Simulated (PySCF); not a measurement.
Gas-phase reaction: C3H4 (propyne) + 2 H = C3H6 (propylene)

Method: PySCF energies plus ideal-gas RRHO corrections (1 bar). Table values come from the NASA 1993 polynomials. † marks an energy on the PBE0/def2-TZVP geometry and frequencies; other levels use their own. MP2 and CCSD(T) freeze the core. 6-31G* has spherical d functions here. Open shells (unrestricted): H (multiplicity 2); the rest are closed-shell singlets. B3LYP is the form with VWN-RPA correlation. MP2 isn't extrapolated to the basis-set limit. CCSD(T) isn't extrapolated to the basis-set limit.

Levels: a) HF/6-31G*; b) CCSD(T)/def2-TZVPP†; c) B3LYP/6-31G*; d) MP2/def2-SVP†; e) LDA/def2-TZVP†.

Problem. Order the levels by the distance of their ΔH°(298 K) from the table for this reaction, closest first.

Solution. b (+2 kJ), c (-14 kJ), d (+45 kJ), e (-54 kJ), a (+102 kJ)

The table gives -601 kJ. The order holds for this reaction alone, and for the 1993 entries, some of which have been revised since.
